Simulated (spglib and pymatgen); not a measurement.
```
CELL_PARAMETERS angstrom
      5.74471     0.00000     0.00000
      0.00000     5.74471     0.00000
      0.00000     0.00000    10.56516
ATOMIC_POSITIONS crystal
  Al 0.00000 0.50000 0.75000
  Al 0.50000 0.00000 0.25000
  Cu 0.50000 0.50000 0.00000
  Cu 0.50000 0.50000 0.50000
  Br 0.23213 0.73946 0.87375
  Br 0.73946 0.76787 0.12625
  Br 0.76787 0.26054 0.87375
  Br 0.26054 0.23213 0.12625
  Br 0.23213 0.26054 0.62625
  Br 0.73946 0.23213 0.37375
  Br 0.76787 0.73946 0.62625
  Br 0.26054 0.76787 0.37375
```

**Question.** Give it as an XYZ file.

**Answer.** 
```xyz
12
Lattice="5.7447 0.0000 0.0000 0.0000 5.7447 0.0000 0.0000 0.0000 10.5652" Properties=species:S:1:pos:R:3 pbc="T T T"
Al     0.0000     2.8724     7.9239
Al     2.8724     0.0000     2.6413
Cu     2.8724     2.8724     0.0000
Cu     2.8724     2.8724     5.2826
Br     1.3335     4.2480     9.2313
Br     4.2480     4.4112     1.3339
Br     4.4112     1.4967     9.2313
Br     1.4967     1.3335     1.3339
Br     1.3335     1.4967     6.6164
Br     4.2480     1.3335     3.9487
Br     4.4112     4.2480     6.6164
Br     1.4967     4.4112     3.9487
```

The structure is the DFT-relaxed one (GGA, GGA+U or r2SCAN) of Materials Project entry mp-1102536. Worked out with spglib and pymatgen to 0.01 Å.
